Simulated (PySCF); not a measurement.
Gas-phase reaction: 4 SiHCl₂ → 2 SiH₂Cl + 2 SiCl₂ + Cl₂

Energies from PySCF, thermal terms from the rigid-rotor harmonic-oscillator model, ideal gas at 1 bar. † marks an energy on the PBE0/def2-TZVP geometry and frequencies; other levels use their own. CCSD(T) freezes the core. 6-31G* has spherical d functions here. Open shells (unrestricted): SiHCl₂ (multiplicity 2), SiH₂Cl (multiplicity 2); the rest are closed-shell singlets. B3LYP is the form with VWN-RPA correlation. SiHCl₂, SiH₂Cl: computed as isolated molecules; such fragments, hydroxides, amides, oligomers or adducts are transient or little studied in the gas. CCSD(T) isn't extrapolated to the basis-set limit.

| level | ΔH°(298 K), kJ |
|---|---|
| B3LYP/6-31G* | 296 |
| BLYP/def2-TZVP† | 267 |
| CCSD(T)/def2-SVP† | 306 |
| HF/6-31G* | 396 |
| PBE/def2-SVP | ? |
| PBE0/def2-QZVP† | ? |
| PBE0/def2-SVP† | ? |

**Question.** Complete the blanks.

**Answer.** 
- PBE/def2-SVP, ΔH°(298 K), kJ: 314
- PBE0/def2-QZVP†, ΔH°(298 K), kJ: 343
- PBE0/def2-SVP†, ΔH°(298 K), kJ: 346
